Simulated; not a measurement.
DFT, PBE, plane waves, the program's default PAW files: unreconstructed Si(100) slab of 12 layers, 1x1, atoms displaced (Si12), unrelaxed, 12 atoms. Basis and mesh were picked for this test and aren't claimed converged.

| Property | Value |
|---|---|
| cell | 3.84, 3.84, 34.94 Å; 90, 90, 90° |
| distance to the nearest atom | 2.25 to 2.35 Å |
| task | single point |
| k mesh | 6×6×1 |
| hamiltonian.xc | pbe |
| kind of files | paw |
| scf.occupations.method | fermi_dirac |
| scf.occupations.width | 0.1 eV |
| scf.initial_density.chi_scale | 0.1 |
| output.forces | true |
| binding of workers (--pin) | off |
| k-point pools (--kpoint-pools) | 1 |
| memory maximum (--max-ram) | 8GiB |
| accuracy | medium (default) |
| basis.precision | auto (default) |
| basis.xc_grid | 2 (default) |
| scf.eigensolver.kind | auto (default) |
| scf.convergence.dr2_threshold | 1e-07 (default) |
| scf.lower_state_search | light (default) |
| k-points after symmetry | 20 |
| bands at the start | 36 |
| electrons | 48 |
| plane waves at Γ | 10077 |
| cutoff (eV) | 420 |
| FFT grid | 27×27×240 |
| symmetry operations | 1 |

Settings of this run: scf.mixing.algorithm = anderson, scf.mixing.preconditioner = auto, scf.mixing.ndim = 1, scf.algorithm = auto; 4 threads.

```tsv
iteration	dr2 (eV)	Hψ
1	6.04e0	4663
2	1.00e0	1750
3	2.26e-1	809
4	6.67e-2	986
5	2.11e-2	1181
6	9.09e-3	1147
7	5.59e-3	1174
8	4.48e-3	1187
9	4.08e-3	1245
10	3.87e-3	1288
11	3.74e-3	1262
12	3.65e-3	1275
13	3.58e-3	1282
14	3.51e-3	1276
15	3.46e-3	1278
16	3.41e-3	1258
17	3.36e-3	1304
18	3.32e-3	1267
19	3.27e-3	1289
20	3.24e-3	1291
21	3.21e-3	1298
22	3.18e-3	1267
23	3.15e-3	1280
24	3.13e-3	1285
25	3.11e-3	1323
26	3.10e-3	1276
27	3.09e-3	1276
28	3.08e-3	1273
29	3.07e-3	1301
30	3.07e-3	1298
31	3.07e-3	2369
32	1.09e-3	7451
33	6.05e-6	3524
34	5.17e-8	3540
35	6.03e-10	2501
36	6.00e-10	2786
```

It converged after 36 SCF iterations (all cycles of the run, searches included).

Which change of one setting makes this cycle converge in far fewer steps?

This is not unique; one that fits is scf.mixing.ndim = not set (10 SCF iterations (all cycles of the run, searches included)) or scf.mixing.ndim = 16 (10 SCF iterations (all cycles of the run, searches included)) or scf.mixing.ndim = 4 (11 SCF iterations (all cycles of the run, searches included)), all else kept. With more settings changed, the fewest of all runs of this system: scf.mixing.algorithm = auto (default), scf.mixing.ndim = not set, scf.algorithm = direct_min (7). The first change moves the result by: energy under 0.001 meV/atom, forces (largest component) 0.029 meV/Å. Counts are of single runs.

Keys are those of the program.
